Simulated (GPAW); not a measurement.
Input and output of a self-consistent single point for AlB2 (P6/mmm, 3 atoms in the cell) (GPAW).

Method: PBEsol, GPAW PAW datasets PBEsol (made by gpaw-setup) (plane waves; GPAW).

```xyz
3
Lattice="1.5160 -2.6258 0.0000 1.5160 2.6258 0.0000 0.0000 0.0000 3.2838" Properties=species:S:1:pos:R:3 pbc="T T T"
Al     0.0000     0.0000     0.0000
B      1.5160     0.8753     1.6419
B      1.5160    -0.8753     1.6419
```

Reference input (self-consistent single point, DFT PBE, plane waves, GPAW PAW datasets PBE (gpaw-data 1.0.1)): mode = pw; ecut = 950 eV; xc = PBE; kpts = 16 16 13; mesh shift (steps) = 0 0 0; occupations.name = methfessel-paxton; occupations.width = 0.136 eV; occupations.order = 0; nbands = -11; convergence.density = 1e-05 e/electron; symmetry.symmorphic = false; symmetry.tolerance = 0.0005. This run's input differs from it in these lines:

```diff
@@ -14,3 +14,3 @@
 calc = GPAW(mode=PW(950),
-            xc='PBE',
+            xc='PBEsol',
             kpts={'size': (16, 16, 13), 'gamma': True},
```

Its files differ too (potentials: GPAW PAW datasets PBEsol (made by gpaw-setup)).

Log, with long lists cut:

```
     iter     time        total  log10-change:
                         energy   eigst   dens
iter:   1 --:--:--   -19.682062
iter:   2 --:--:--   -19.446737   -2.07  -0.71
iter:   3 --:--:--   -18.452423   -1.57  -0.76
iter:   4 --:--:--   -18.455342   -3.81  -1.40
iter:   5 --:--:--   -18.465136   -3.09  -1.47
iter:   6 --:--:--   -18.464979   -4.96  -2.42
iter:   7 --:--:--   -18.464924c  -5.02  -2.47
iter:   8 --:--:--   -18.464929c  -6.01  -3.15
iter:   9 --:--:--   -18.464929c  -7.68c -3.48
iter:  10 --:--:--   -18.464928c  -7.76c -3.48
iter:  11 --:--:--   -18.464928c  -8.65c -3.81
iter:  12 --:--:--   -18.464928c  -7.86c -3.89
iter:  13 --:--:--   -18.464928c  -9.44c -4.83
iter:  14 --:--:--   -18.464928c -10.84c -4.98
iter:  15 --:--:--   -18.464928c -10.51c -5.23c
Converged after 15 iterations.

Dipole moment: (0.000000, -0.000000, -0.000000) |e|*Ang

Energy contributions relative to reference atoms: (reference = -7921.842418)

Kinetic:        +13.014411
Potential:       -7.631595
External:        +0.000000
XC:             -23.849696
Entropy (-ST):   -0.003660
Local:           +0.003781
SIC:             +0.000000
--------------------------
Free energy:    -18.466759
Extrapolated:   -18.464928

Showing only first 2 kpts
 Kpt  Band  Eigenvalues  Occupancy
  0     2      8.97389    2.00000
  0     3      8.97395    2.00000
  0     4      9.96522    2.00000
  0     5     13.82789    0.00000

  1     2      9.00684    2.00000
  1     3      9.00690    2.00000
  1     4     10.68994    0.79744
  1     5     13.87626    0.00000

Fermi level: 10.66526

No gap
No difference between direct/indirect transitions
Energy (eV): -18.464928

Forces in eV/Ang:
  0 Al   -0.00000    0.00000    0.00000
  1 B     0.00000    0.00000    0.00000
  2 B     0.00000   -0.00000    0.00000

Stress tensor:
     0.042933    -0.000000     0.000000
    -0.000000     0.042933     0.000000
     0.000000     0.000000     0.014279
Stress (GPa, Voigt): [ 6.8786  6.8786  2.2877  0.      0.     -0.    ]
```

The run converged in 15 iterations. GPAW prints stress with tension positive. 

At such cutoffs GPAW's stress carries a finite-basis (Pulay) error, which enters relaxed cells too; its log prints stress with tension positive.

The starting cell has typed, rounded lattice constants, without a prior relaxation at this level. Its lattice was rescaled by a random factor within 2.5 % of one.

Cost on one core of a shared machine: roughly 2 min.
